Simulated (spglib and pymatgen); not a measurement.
Film: CaSbPt, Pnma (No. 62), a = 7.3899 Å, b = 4.5870 Å, c = 7.9222 Å, α = β = γ = 90.00°.

Substrate: TiO2, P4₂/mnm (No. 136), a = b = 4.5998 Å, c = 2.9592 Å, α = β = γ = 90.00°; face (001).

**Question.** How well do low-index faces of CaSbPt match TiO2 (001)? Give a small common cell within about 3 % in length and 1 % in angle.

**Answer.** This is not unique; one that fits is lattice matching after Zur and McGill, cells up to 250 Å², about 3 % in length and 1 % in angle, strain as put on the film; geometry alone, chemistry at the interface ignored.

```json
[
 {"film face": "(100)", "film meshes": "4", "substrate meshes": "7", "area (Å²)": "148.1", "side 1 (Å)": "4.60", "side 2 (Å)": "32.20", "angle (°)": "90.0", "strain 1 (%)": "+0.3", "strain 2 (%)": "+1.6"},
 {"film face": "(010)", "film meshes": "none", "substrate meshes": "–", "area (Å²)": "–", "side 1 (Å)": "–", "side 2 (Å)": "–", "angle (°)": "–", "strain 1 (%)": "–", "strain 2 (%)": "–"},
 {"film face": "(001)", "film meshes": "5", "substrate meshes": "8", "area (Å²)": "169.3", "side 1 (Å)": "4.60", "side 2 (Å)": "36.80", "angle (°)": "90.0", "strain 1 (%)": "+0.3", "strain 2 (%)": "-0.4"},
 {"film face": "(110)", "film meshes": "none", "substrate meshes": "–", "area (Å²)": "–", "side 1 (Å)": "–", "side 2 (Å)": "–", "angle (°)": "–", "strain 1 (%)": "–", "strain 2 (%)": "–"}
]
```

TiO2: Coordinates from mp-2657 of the Materials Project (computed, not measured).

Structure: Materials Project mp-8487, relaxed with DFT. (spglib and pymatgen; tolerance 0.01 Å.)
